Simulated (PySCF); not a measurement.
Gas-phase reaction: GeF2 + F2 = GeF4

Computed with PySCF and rigid-rotor harmonic-oscillator thermochemistry at 1 bar. † marks an energy on the PBE0/def2-TZVP geometry and frequencies; other levels use their own. MP2 freezes the core. All species are closed-shell singlets. Ge: all electrons, no relativistic terms. MP2 isn't extrapolated to the basis-set limit.

HF/def2-TZVP† gives ΔH°(298 K) = -745 kJ.

What do PBE0/def2-TZVP, MP2/def2-SVP†, PBE0/def2-QZVP† give?

PBE0/def2-TZVP: -663 kJ; MP2/def2-SVP†: -722 kJ; PBE0/def2-QZVP†: -668 kJ. For scale, ΔH°(298 K) is -745 kJ at this level, -660 kJ at ωB97M-V/def2-TZVP†, and runs from -745 to -353 kJ over the 20 levels computed.
